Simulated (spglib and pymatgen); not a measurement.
Simulated powder pattern, Cu Kα1, λ = 1.54056 Å (kinematic, ideal powder, no thermal factors, no anomalous dispersion; the 14 strongest lines at most, above 1 %, up to 2θ = 90°):

| 2θ (°) | I/Imax (%) |
|---|---|
| 10.91 | 14 |
| 27.68 | 13 |
| 31.19 | 38 |
| 33.14 | 100 |
| 36.18 | 39 |
| 37.89 | 11 |
| 46.15 | 8.0 |
| 49.87 | 11 |
| 55.51 | 38 |
| 56.76 | 15 |
| 66.20 | 12 |
| 69.18 | 14 |
| 83.43 | 13 |
| 85.17 | 14 |

Question: To which candidate does the pattern belong?
(A) Nd4MgIr, F-43m (No. 216), a = b = c = 14.1597 Å, α = β = γ = 90.00°
(B) Nd4CdIr, F-43m (No. 216), a = b = c = 14.0347 Å, α = β = γ = 90.00°
(C) Ho4CdIr, F-43m (No. 216), a = b = c = 13.4865 Å, α = β = γ = 90.00°
(D) Nd2Ge5Ir3, Ibam (No. 72), a = 10.3217 Å, b = 11.9979 Å, c = 6.1060 Å, α = β = γ = 90.00°

Answer: B, Nd4CdIr, F-43m (No. 216), a = b = c = 14.0347 Å, α = β = γ = 90.00°

Other candidates: Nd2Ge5Ir3, DFT-relaxed, Materials Project mp-1106400; Nd4MgIr, DFT-relaxed, Materials Project mp-567342; Ho4CdIr, DFT-relaxed, Materials Project mp-1212283.

Coordinates from mp-1209983 of the Materials Project (computed, not measured). By spglib and pymatgen, symprec 0.01 Å.
